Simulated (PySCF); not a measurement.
Calculation: PBE-D3(BJ)/def2-TZVP // B3LYP-D3(BJ)/def2-TZVP run with PySCF 2.14.0. Isolated molecules, 0 K electronic values unless said otherwise. 

Reference species (SMILES): `C1(OC=1)C` (neutral, multiplicity 1).

The dipole moment comes out as 2.53 D. The HOMO–LUMO gap is 3.42 eV and the HOMO is -4.26 eV.

Changed species: `C1[C@@H]2O[C@H]12`.

Question: Give the shifts of the dipole moment, HOMO–LUMO gap and HOMO.

Answer: the dipole moment falls by 0.29 D, to 2.24 D; the HOMO–LUMO gap increases by 2.36 eV, to 5.78 eV; the HOMO drops by 0.96 eV, to -5.22 eV.
